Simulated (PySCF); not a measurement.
Gas-phase reaction: 2 Sb2 + 5 C4H8 (trans-2-butene) → 4 Sb(CH3)3 + 2 C4H2

Method: PySCF energies plus ideal-gas RRHO corrections (1 bar). † marks an energy on the PBE0/def2-TZVP geometry and frequencies. CCSD(T) freezes the core. All species are closed-shell singlets. B3LYP is the form with VWN-RPA correlation. Sb: scalar-relativistic def2 core potential, no spin-orbit coupling. CCSD(T) isn't extrapolated to the basis-set limit.

ωB97M-V/def2-TZVP† gives ΔH°(298 K) = 520 kJ.

Task: What do B3LYP/def2-TZVP†, ωB97X-V/def2-TZVP†, CCSD(T)/def2-SVP† give?

Result: B3LYP/def2-TZVP†: 609 kJ; ωB97X-V/def2-TZVP†: 530 kJ; CCSD(T)/def2-SVP†: 808 kJ. For scale, ΔH°(298 K) is 520 kJ at this level, 530 kJ at ωB97X-V/def2-TZVP†, and runs from 483 to 826 kJ over the 15 levels computed.
